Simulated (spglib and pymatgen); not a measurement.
```cif
data_Ba8Mg4O24W4
_chemical_formula_sum 'Ba8 Mg4 W4 O24'
_space_group_name_H-M_alt 'Fm-3m'
_space_group_IT_number 225
_space_group_name_Hall '-F 4 2 3'
_cell_length_a 8.23636
_cell_length_b 8.23636
_cell_length_c 8.23636
_cell_angle_alpha 90.000
_cell_angle_beta 90.000
_cell_angle_gamma 90.000
loop_
_atom_site_label
_atom_site_type_symbol
_atom_site_symmetry_multiplicity
_atom_site_Wyckoff_symbol
_atom_site_fract_x
_atom_site_fract_y
_atom_site_fract_z
_atom_site_occupancy
Ba1 Ba 8 c 0.25000 0.25000 0.25000 1
Mg1 Mg 4 b 0.50000 0.50000 0.50000 1
W1 W 4 a 0.00000 0.00000 0.00000 1
O1 O 24 e 0.00000 0.00000 0.23868 1
```

Problem. Treat the ions as point charges Ba +2, Mg +2, W +6, O -2: what are the Madelung potentials and the lattice sum per formula unit?

Solution. Ewald energy -382.78 eV per Ba2MgWO6 (-36933 kJ/mol). Potentials: Ba (8c) -18.81 V, Mg (4b) -28.29 V, W (4a) -58.64 V, O (24e) 23.49 V (zero of potential: the cell average). This is the point-charge term alone, without repulsion, polarisation or covalency.

Structure: Materials Project mp-18986, relaxed with DFT. Analysis: spglib and pymatgen, 0.01 Å.
